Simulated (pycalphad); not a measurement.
Effect of Zn content in Sn-Zn

Computed with pycalphad from the COST 507 light-alloy database (1999), at 1 atm. The data set is of 1999 and partly superseded. Amounts are mole fractions of atoms.

```csv
alloy,liquidus (K),first solid,solidus (K),phases at 300 K
Sn-1.92Zn (at.%),500,bct (Sn),472,"bct (Sn) 0.98, hcp (Zn) 0.02"
Sn-3.85Zn (at.%),?,bct (Sn),472,?
Sn-5.77Zn (at.%),490,bct (Sn),472,"bct (Sn) 0.94, hcp (Zn) 0.06"
Sn-7.7Zn (at.%),485,bct (Sn),472,"bct (Sn) 0.92, hcp (Zn) 0.08"
```

Problem. What belongs in the gaps?

Solution. 
- Sn-3.85Zn (at.%), liquidus (K): 495
- Sn-3.85Zn (at.%), phases at 300 K: bct (Sn) 0.96, hcp (Zn) 0.04
